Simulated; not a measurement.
# What Ga2Ag (built on the sites of a database entry of Al2Cu) distorts into

Which phase does Ga2Ag (built on the sites of a database entry of Al2Cu) fall into along its unstable mode, and how much energy does it gain?

Method: DFT PBEsol, scalar-relativistic, plane waves, PAW.

The structure was built from a prototype and need not be the compound's stable phase.

**1. Set-up**

Symmetry: P4/mmm, No. 123, tetragonal system. The conventional cell has a = 3.747 Å, b = 3.747 Å, c = 4.055 Å, α = 90.00°, β = 90.00°, γ = 90.00°. Nearest to Ga lie 4 Ga at 2.65 Å and 4 Ag at 2.76 Å. Nearest to Ag lie 8 Ga at 2.76 Å. Farther neighbours are not listed.

**2. The dispersion**

The cell comes from relaxations at this level that are not shown. Stability and thermal properties need the whole zone. Linear response on a 2×2×2 q mesh gives force constants as far as a supercell of that size would.

Input file input.yaml:

```yaml
crystal:
  lattice:
    - [3.7472114224, 0.0, 0.0]
    - [0.0, 3.7472114224, 0.0]
    - [0.0, 0.0, 4.0549705113]
  atoms:
    - { symbol: Ga, position: [0.5, 0.0, 0.5] }
    - { symbol: Ga, position: [0.0, 0.5, 0.5] }
    - { symbol: Ag, position: [0.0, 0.0, 0.0] }
kpoints:
  mp_grid: { grid: [12, 12, 16] }
hamiltonian:
  xc: pbesol
scf:
  occupations: { method: methfessel_paxton, width: 0.2 }
output:
  eigenvalues: true
phonons:
  method: dfpt
  qmesh: [2, 2, 2]
  temperatures: { t_max: 1000, t_step: 50 }
  qpath:
    path:
      - [[0.0, 0.0, 0.0], [0.0, 0.5, 0.0], [0.5, 0.5, 0.0], [0.0, 0.0, 0.0], [0.0, 0.0, 0.5], [0.0, 0.5, 0.5], [0.5, 0.5, 0.5], [0.0, 0.0, 0.5]]
      - [[0.0, 0.5, 0.0], [0.0, 0.5, 0.5]]
      - [[0.5, 0.5, 0.0], [0.5, 0.5, 0.5]]
    npoints: 10
```

The run is started by

```sh
$ dft run input.yaml --threads 8 --pin off --max-ram 14336MiB --backend cpu --events-out ev --progress --plain --runs-dir out
```

Numbers of over 12 decimals in the logs are rounded to 6 here.

Log:

```text
Engine: dft, x86_64-unknown-linux-gnu
Pseudopotentials: kind: paw
Pseudopotential: Ga, paw, valence charge 13, recommended cutoff 420 eV (normal), Ga.paw
Pseudopotential: Ag, paw, valence charge 19, recommended cutoff 420 eV (normal), Ag.paw
Functional definition: PBEsol
  exchange = pbesol_x
  correlation = pbesol_c
Crystal: 3 atoms, lattice volume = 56.938 Å³
Basis set: ecut = 420 eV, 1101 PW (Γ), exchange–correlation on 54×54×60 points (8 copies of the dense FFT grid, shifted against one another)
Bands: 27, of which v1, the nominal top of the filled ones, is band 23 counted from 1 (22 counted from 0)
Symmetry: 16 space group operations
k-points: 252 of 2304
Non-local potential: Ga, projectors of the file, l = 0: 2, l = 1: 2, l = 2: 3, l = 3: 1
Non-local potential: Ag, projectors of the file, l = 0: 3, l = 1: 2, l = 2: 2, l = 3: 1
PAW form: soft (Blöchl's): semilocal exchange-correlation on the pseudo side does not see the compensation charge
PAW frozen core: Ga, regenerated for the run's functional, and the local potential with it (the file was generated under x = pbe(κ = 0.804, μ = 0.219515), c = pbe(β = 0.066725))
PAW frozen core: Ag, regenerated for the run's functional, and the local potential with it (the file was generated under x = pbe(κ = 0.804, μ = 0.219515), c = pbe(β = 0.066725))
PAW one-centre angular grid: Ga, 590 points (default); XC on 64 Gauss nodes
PAW one-centre angular grid: Ag, 590 points (default); XC on 64 Gauss nodes
Initial density: superposition of atomic densities (neutral atoms: chi_scale 0, normalization atom), corrected by the library's trained network
Initial wavefunctions: pseudopotential atomic-orbital guess
Functional: x = pbesol(κ = 0.804, μ = 0.123457), c = pbesol(β = 0.046)
SCF iter   1: F=—  HF=-15008.280640 eV  |F-HF|=—  |Δ(HF+E_count)|=         —  Δρ=5.87e-3  dr2=1.92e-2  ethr=1.77e-3  ⟨swp⟩=4.5  Hψ=23765  notcnv=0
preconditioner: auto → LDOS  [metal: Δε(μ)=0.030 eV  Ē_g=14.144 eV  σ=0.200 eV  W_gap=0.13  n_scr=18 (ndim 8)  ℏωp=29.9 eV  f_vac=0.038  D(μ)=0.99/eV (n_scr^D=6)  β→1.0]
SCF iter   2: F=—  HF=-15008.285102 eV  |F-HF|=—  |Δ(HF+E_count)|=   4.46e-3  S|Δr|=    0.00e0  Δρ=7.65e-3  dr2=2.71e-2  ethr=4.26e-5  ⟨swp⟩=2.0  Hψ=14506  notcnv=0
SCF iter   3: F=—  HF=-15008.275904 eV  |F-HF|=—  |Δ(HF+E_count)|=   9.20e-3  S|Δr|=    0.00e0  Δρ=5.70e-4  dr2=1.00e-4  ethr=4.26e-5  ⟨swp⟩=2.0  Hψ=12384  notcnv=0
SCF iter   4: F=—  HF=-15008.275843 eV  |F-HF|=—  |Δ(HF+E_count)|=   6.13e-5  S|Δr|=    0.00e0  Δρ=2.60e-4  dr2=2.79e-5  ethr=2.23e-7  ⟨swp⟩=2.0  Hψ=11477  notcnv=0
SCF iter   5: F=—  HF=-15008.275822 eV  |F-HF|=—  |Δ(HF+E_count)|=   2.09e-5  S|Δr|=    0.00e0  Δρ=2.62e-5  dr2=3.38e-7  ethr=6.19e-8  ⟨swp⟩=2.0  Hψ=11402  notcnv=0
SCF iter   6: F=—  HF=-15008.275818 eV  |F-HF|=—  |Δ(HF+E_count)|=   4.04e-6  S|Δr|=    0.00e0  Δρ=3.74e-6  dr2=6.80e-9  ethr=7.52e-10  ⟨swp⟩=2.0  Hψ=11871  notcnv=0
SCF iter   7: F=—  HF=-15008.275818 eV  |F-HF|=—  |Δ(HF+E_count)|=   1.62e-9  S|Δr|=    0.00e0  Δρ=4.27e-7  dr2=6.19e-11  ethr=1.51e-11  ⟨swp⟩=2.0  Hψ=11934  notcnv=0
SCF iter   8: F=-15008.275818 eV  HF=-15008.275818 eV  |F-HF|=0.00e0  |Δ(HF+E_count)|=  5.09e-11  S|Δr|=    0.00e0  Δρ=2.39e-8  dr2=3.20e-13  ethr=1.00e-12  ⟨swp⟩=6.5  Hψ=32103  notcnv=0
SCF 1 converged in 8 iterations: F = -15008.275818 eV  dr2 = 3.20e-13
  greatest PAW one-centre occupation: 1.001 electrons in one spin orbital (limit 2), on the Ag atom at site 2 (counted from 0), in its partial waves of l = 0
phonons: the bands overlap, so this run is a metal and interpolates without the dipole-dipole term. If the crystal is really an insulator or semiconductor, its LO-TO splitting is missing
NSCF: frozen V_eff on 252 k-points
NSCF: frozen V_eff on 441 k-points
DFPT response loops at q = (0, 0, 0) (fractional): preconditioner auto → Kerker (q_TF=auto, 2.623 Å⁻¹) (partly filled bands, converged f_vac=0.037); β = 1.00, the filter's whole step (`scf.mixing.beta` (0.50) is not read by the response loops under this deck's `scf.mixing.preconditioner`; to damp them name `kerker` or `kerker_dos`, under which they read `scf.mixing.beta`, and type it under 1.00, their step now; both keys bind the ground state too); Broyden in place of MSR1
NSCF: frozen V_eff on 882 k-points
DFPT response loops at q = (0, 0, -0.5) (fractional): mixed as the last ones told, above
NSCF: frozen V_eff on 882 k-points
DFPT response loops at q = (0, -0.5, 0) (fractional): mixed as the last ones told, above
NSCF: frozen V_eff on 882 k-points
DFPT response loops at q = (0, -0.5, -0.5) (fractional): mixed as the last ones told, above
NSCF: frozen V_eff on 882 k-points
DFPT response loops at q = (-0.5, -0.5, 0) (fractional): mixed as the last ones told, above
NSCF: frozen V_eff on 882 k-points
DFPT response loops at q = (-0.5, -0.5, -0.5) (fractional): mixed as the last ones told, above
SCF converged after 8 iterations
Stability not checked: this state was not tested for a lower state beside it, because cold or Methfessel-Paxton smearing, or corrected tetrahedra, fill the levels in a way that the test cannot read (fill_not_monotonic; see scf.lower_state_search)
Free energy (F): -15008.275818 eV
Harris-Foulkes:  -15008.275818 eV  (|F-HF|=0.00e0)
Internal energy: -15008.278035 eV  (E = F + TS)
E sigma→0 (E₀):  -15008.276372 eV
Entropy (-TS):   0.002217 eV (0.739 meV/atom)
Fermi energy:    11.227465 eV
--- Per-component energies (eV) ---
  E_band       = -391.418952
  E_kinetic    = 758.477485
  E_local      = -6439.437681  (includes V_loc(G=0)·N_el)
  E_nonlocal   = 929.584515
  E_hartree    = 2967.989738
  E_xc         = -321.701089
  E_vxc        = -351.606092  (∫ρ·V_xc dr)
  E_paw        = -7727.990596  (= ΣΔE_a)
  E_vpaw       = -1224.416718  (= ΣTr[D̂ρ^β])
  E_aug_tail   = 0.000076  (compensation charges beyond the density's cutoff)
  E_ewald      = -5177.249177
  E_core_change = 2.048695  (= ΣΔE_core)
  E_smearing   = 0.002217  (= −TS)
  E_closure    = 0.000000  (closes the sum)
  Σ components = -15008.275818   (vs F -15008.275818, Δ=0.00e0)
--- Band table (eV; the first three rows and the last of 252) ---
  k-point 0: bands = [... 19 lower, 6.7668, 10.3687, 10.9659, 10.9659, 12.7559, 13.4756, 16.8128, 18.3384]
  k-point 1: bands = [... 19 lower, 6.7668, 10.0306, 11.0292, 11.0292, 12.7404, 13.8577, 16.8455, 18.2830]
  k-point 2: bands = [... 19 lower, 6.7668, 9.3065, 11.2110, 11.2110, 12.6957, 14.6856, 16.9732, 18.1353]
  k-point 251: bands = [... 19 lower, 7.2461, 8.5006, 9.4229, 9.4229, 10.5268, 10.5268, 12.0619, 15.8237]
--- Phonons (Γ-DFPT): 5 representative perturbations + reference (Σ response iterations 15) ---
  ASR residual: 7.681e-5 → 0.000e0 eV/Å²; symmetrization residual: 1.657e-5 eV/Å²
  ASR residual per site (eV/Å²): 1.29e-5 1.29e-5 7.68e-5
  Γ frequencies (cm⁻¹): 0.00 0.00 0.00 76.26 76.26 77.34 163.79 195.58 195.58
--- Phonons (arbitrary-q DFPT): 6 irreducible q on the 2×2×2 mesh ---
  q = [0.0000, 0.0000, 0.0000] (star 1, of the zone-centre solve; hermiticity 5.07e-6, symmetrization 5.75e-12): -0.00 0.00 0.00 76.26 76.26 77.34 163.79 195.58 195.58
  q = [0.0000, 0.0000, -0.5000] (star 1, 5 solved perturbations in 2016 linear systems a pass and spin channel, the states on 441 of 2304 k-point pairs; hermiticity 5.10e-7, symmetrization 1.11e-11): 53.47 53.47 70.07 70.07 71.83 126.40 127.87 182.86 182.86
  q = [0.0000, -0.5000, 0.0000] (star 2, 9 solved perturbations on 441 of 2304 k-point pairs; hermiticity 5.86e-6, symmetrization 1.26e-13): 50.44 50.59 51.39 87.16 106.50 110.13 146.22 155.18 157.10
  q = [0.0000, -0.5000, -0.5000] (star 2, 9 solved perturbations on 441 of 2304 k-point pairs; hermiticity 4.36e-6, symmetrization 2.22e-13): -47.60 59.03 90.00 106.89 109.01 114.32 126.25 142.58 184.87
  q = [-0.5000, -0.5000, 0.0000] (star 1, 5 solved perturbations in 2016 linear systems a pass and spin channel, the states on 441 of 2304 k-point pairs; hermiticity 1.11e-13, symmetrization 5.07e-12): -36.00 60.60 60.60 83.99 83.99 94.86 119.25 186.05 225.66
  q = [-0.5000, -0.5000, -0.5000] (star 1, 5 solved perturbations in 2016 linear systems a pass and spin channel, the states on 441 of 2304 k-point pairs; hermiticity 1.04e-6, symmetrization 9.58e-12): -39.40 -39.40 -33.57 96.73 97.92 122.45 122.45 186.50 238.75
  sum rule: each row above includes the acoustic sum rule's correction from the zone centre's row sums; it moved no ω² by more than (0.44 cm⁻¹)²
  mesh force constants: q→R imaginary residual 1.82e-17; ASR residual 7.681e-5 → 0.000e0 eV/Å²; symmetrization residual 7.105e-15 eV/Å²
  interpolated dispersion: 93 rows × 9 modes
  density of states and harmonic sums: on the 18×18×16 q-mesh, interpolated from the force constants of a 2×2×2 supercell (no non-analytic term)
  largest difference from the sums on the solved wave vectors: F 1.99e-1 eV, S 2.44e-4 and C_V 5.14e-5 eV/K
  zero-point energy: 0.055510 eV/cell   skipped modes (ω ≤ 0): 317, of them read as no rigid motion or as one in doubt: 314 (5.949e-1 modes/cell left out, lowest -47.60 cm⁻¹)   left out of the sums: 6.62e-2 of the cell's modes: C_V's classical limit lies that fraction below 3 k_B per atom; for a crystal, a wire or a layer, F and S can be off by more, and a phonons.interpolated_qmesh denser along its periods is the remedy for the sampling
```

Wall time 3.5 min (8 threads of Intel Xeon Platinum 8488C (Sapphire Rapids), shared host); peak memory 2.1 GiB.

This step gave:

| Property | Result |
| --- | --- |
| volume per atom | 18.98 Å³ |
| gap on the k-mesh | 0 eV |
| sum-rule residual before enforcement | 7.68e-5 eV/Å² |
| lowest frequency on the path | -47.60 cm⁻¹ |
| point group | 4/mmm |
| highest frequency on the path or at a solved wavevector | 238.8 cm⁻¹ |
| highest optical mode at the zone centre (no LO-TO term) | 195.6 cm⁻¹ |
| lowest optical zone-centre mode | 76.26 cm⁻¹ |
| lowest mode on the q mesh (acoustic modes at Γ apart) | -47.6 cm⁻¹ |

Frequencies (cm⁻¹) solved at each irreducible wavevector; negative means imaginary. Frequencies by wavevector, by row:

```
q in reciprocal lattice units  star  mode 1  mode 2  mode 3  mode 4  mode 5  mode 6  mode 7  mode 8  mode 9
                        0 0 0     1       0       0       0    76.3    76.3    77.3   163.8   195.6   195.6
                     0 0 -0.5     1    53.5    53.5    70.1    70.1    71.8   126.4   127.9   182.9   182.9
                     0 -0.5 0     2    50.4    50.6    51.4    87.2   106.5   110.1   146.2   155.2   157.1
                  0 -0.5 -0.5     2   -47.6      59      90   106.9     109   114.3   126.2   142.6   184.9
                  -0.5 -0.5 0     1     -36    60.6    60.6      84      84    94.9   119.2   186.1   225.7
               -0.5 -0.5 -0.5     1   -39.4   -39.4   -33.6    96.7    97.9   122.5   122.5   186.5   238.8
```

Interpolated from a 2×2×2 q mesh, rough between the solved points. Phonon branches along the path, in cm⁻¹:

```
    point  branch 1  branch 2  branch 3  branch 4  branch 5  branch 6  branch 7  branch 8  branch 9
        Γ         0         0         0        76        76        77       164       196       196
  halfway        35        37        51        79        82        85       156       180       181
        X        50        51        51        87       106       110       146       155       157
  halfway        27        52        63        65        86       114       136       164       204
        M       -36        61        61        84        84        95       119       186       226
  halfway       -18        51        54        58        83       136       144       147       201
        Γ         0         0         0        76        76        77       164       196       196
  halfway        36        36        73        74        74        75       156       190       190
        Z        54        54        70        70        72       126       128       183       183
  halfway        11        65        72        76        98       122       128       168       184
        R       -48        59        90       107       109       114       126       143       185
  halfway       -44        29        43        94       113       116       124       165       218
        A       -39       -39       -34        97        98       122       122       186       239
  halfway       -17        30        38        98       110       126       136       146       207
        Z        54        54        70        70        72       126       128       183       183
jump to X        50        51        51        87       106       110       146       155       157
  halfway       -25        54        70       107       107       117       126       149       176
        R       -48        59        90       107       109       114       126       143       185
jump to M       -36        61        61        84        84        95       119       186       226
  halfway       -35         9         9        96       108       110       110       186       233
        A       -39       -39       -34        97        98       122       122       186       239
```

The phonon branches as a text plot (rows in cm⁻¹):

```
    233 |                                   ****            *****
    221 |          ****                    *    **
    209 |        **    *                  *       *
    197 |*              *******          *         *
    185 | **    *  ***     *   **********    ***    **    *******
    173 |   *     *   **  *         **     **   *   *   **
    161 |*** *** *       *******      *   *      * *  **
    149 |   *****       **      *      *          *   *****
    137 |       ***    **        *      **        *    *   *
    125 |      **  * **           ********************  ****    *
    114 |     *  ** *  * *       *    ******    ***   **********
    102 |    ***   * **   *     *    ****  *********  ****** ****
     90 |   ************   *        * ******       ** **  ****
     78 |****   *  * ** ************ **              *   *
     66 |        *******  **     ******             **  *
     54 |   ******** ******      ***   ****        **********
     42 |  **   *        * *  * *         *       **  **
     30 | **     *        *    *    *      *      *          *
     18 |**                ****                  *
      6 |*                  **       *     *    *       *     *
     -6 |         *         *               *
    -18 |              *****                   ** *
    -30 |          * **                     ******       *   ****
    -42 |           *                 **********          ***   *
         Γ    X     M       Γ     Z     R    A       Z|X  R|M   A
```

Symmetry leaves 6 wavevectors to solve. The lowest mode among them, the acoustic zeros apart, lies at q = (0, -0.5, -0.5) and is imaginary, 47.6i cm⁻¹, so the energy falls along it.

**3. The mode frozen in, largest atomic shift 0 Å**

The mode followed lies at q = (-0.5, -0.5, -0.5) with frequency 39.4i cm⁻¹ and is 2-fold degenerate, one of the unstable modes though not the softest. At small amplitude the distorted cell has space group no. 12 by a symmetry search on the positions. The undistorted cell that holds it gives the zero of energy on the same k mesh.

System of this step: Ga2Ag (built on the sites of a database entry of Al2Cu). It takes space group P4/mmm (No. 123, tetragonal). The conventional cell has a = 3.747 Å, b = 3.747 Å, c = 4.055 Å, α = 90.00°, β = 90.00°, γ = 90.00°. Ga has 4 Ga at 2.65 Å and 4 Ag at 2.76 Å nearest. Nearest to Ag lie 8 Ga at 2.76 Å. Farther neighbours are not listed.

Input file input.yaml:

```yaml
crystal:
  lattice:
    - [-3.7472114224, -3.7472114224, 0.0]
    - [-3.7472114224, 3.7472114224, 0.0]
    - [-3.7472114224, 0.0, -4.0549705113]
  atoms:
    - { symbol: Ga, position: [0.5, 0.5, 0.5] }
    - { symbol: Ga, position: [0.0, 0.0, 0.5] }
    - { symbol: Ga, position: [0.0, 0.5, 0.5] }
    - { symbol: Ga, position: [0.5, 0.0, 0.5] }
    - { symbol: Ag, position: [0.5, 0.5, 0.0] }
    - { symbol: Ag, position: [1.0, 1.0, 0.0] }
kpoints:
  mp_grid: { grid: [10, 10, 10] }
hamiltonian:
  xc: pbesol
scf:
  occupations: { method: methfessel_paxton, width: 0.2 }
output:
  forces: true
  stress: true
  eigenvalues: true
```

Log:

```text
[...]
Crystal: 6 atoms, lattice volume = 113.876 Å³
Basis set: ecut = 420 eV, 2229 PW (Γ), exchange–correlation on 72×72×80 points (8 copies of the dense FFT grid, shifted against one another)
Bands: 54, of which v1, the nominal top of the filled ones, is band 45 counted from 1 (44 counted from 0)
Symmetry: 32 space group operations
[...]
k-points: 102 of 1000
[...]
k-point 0: bands = [... 41 lower, 9.4231, 9.4231, 10.3692, 10.5273, 10.5273, 10.9657, 10.9657, 12.0630, ... 5 higher]
  k-point 1: bands = [... 41 lower, 8.8075, 8.8075, 9.6175, 11.1249, 11.1249, 11.2663, 11.2663, 12.3502, ... 5 higher]
  k-point 2: bands = [... 41 lower, 7.9526, 8.3447, 8.6894, 11.5541, 11.5541, 12.4899, 12.4899, 12.6119, ... 5 higher]
  k-point 101: bands = [... 41 lower, 7.0656, 9.7405, 10.8117, 11.0431, 12.3657, 14.2433, 14.9144, 15.1299, ... 5 higher]
[key lines of the parts left out:]
SCF converged after 6 iterations
Free energy (F): -30016.548185 eV
Fermi energy:    11.223404 eV
P = ⅓ Tr σ = 0.0112 GPa (0.112 kbar)
```

Wall time 2.7 s (8 threads); peak memory 0.94 GiB.

This step gave:

```
pressure                         : 0.01115 GPa
energy from the undistorted cell : 0 meV/atom
```

The run ends at a pressure of 0.01 GPa.

**4. The mode frozen in, largest atomic shift 0.45 Å**

The atoms are moved along the unstable eigenvector, the largest shift by 0.45 Å, with the cell fixed.

input.yaml, the sections that differ from step 3:

```yaml
crystal:
  lattice:
    - [-3.7472114224, -3.7472114224, 0.0]
    - [-3.7472114224, 3.7472114224, 0.0]
    - [-3.7472114224, 0.0, -4.0549705113]
  atoms:
    - { symbol: Ga, position: [0.5541255994, 0.5541255994, 0.3917488012] }
    - { symbol: Ga, position: [-0.0541255994, -0.0541255994, 0.6082511988] }
    - { symbol: Ga, position: [-0.0291514034, 0.4708485966, 0.5583028069] }
    - { symbol: Ga, position: [0.5291514034, 0.0291514034, 0.4416971931] }
    - { symbol: Ag, position: [0.418662869, 0.4756075581, 0.0] }
    - { symbol: Ag, position: [1.081337131, 1.0243924419, 0.0] }
# kpoints, hamiltonian, scf, output: as in step 3
```

Log:

```text
[...]
Crystal: 6 atoms, lattice volume = 113.876 Å³
Basis set: ecut = 420 eV, 2229 PW (Γ), exchange–correlation on 72×72×80 points (8 copies of the dense FFT grid, shifted against one another)
Bands: 54, of which v1, the nominal top of the filled ones, is band 45 counted from 1 (44 counted from 0)
Symmetry: 4 space group operations
[...]
k-points: 282 of 1000
[...]
k-point 0: bands = [... 41 lower, 9.1658, 9.4109, 9.9476, 10.6560, 10.7810, 10.8756, 11.6174, 12.5484, ... 5 higher]
  k-point 1: bands = [... 41 lower, 8.8343, 9.0712, 9.9972, 10.6207, 11.0175, 11.3182, 11.7590, 12.7075, ... 5 higher]
  k-point 2: bands = [... 41 lower, 8.1364, 8.7199, 8.9906, 11.4678, 11.6345, 12.1417, 12.3492, 13.2399, ... 5 higher]
  k-point 281: bands = [... 41 lower, 8.1407, 8.5574, 9.0850, 13.0378, 14.1256, 14.4632, 14.8465, 14.9333, ... 5 higher]
[key lines of the parts left out:]
SCF converged after 7 iterations
Free energy (F): -30016.672988 eV
Fermi energy:    11.378220 eV
P = ⅓ Tr σ = -1.9627 GPa (-19.627 kbar)
```

It took 8.9 s on 8 threads; peak memory 1.5 GiB.

This step gave:

```yaml
pressure: -1.963 GPa
energy_from_the_undistorted_cell: -20.62 meV/atom
```

The energy, extrapolated to zero smearing, is -20.62 meV/atom against the undistorted cell.

The run ends at a pressure of -1.96 GPa, with forces up to 0.13 eV/Å.

(Continued in part 2 of 3.)

[Logs are printed without paths, hosts, clocks, repeated set-up lines and the standing remarks that a program may print on its own settings, such as how far it seeks lower states.]

[Hosts, paths, dates, database ids (printed as entryN), source tags and the programs' standing remarks are cut or masked in the printed files.]
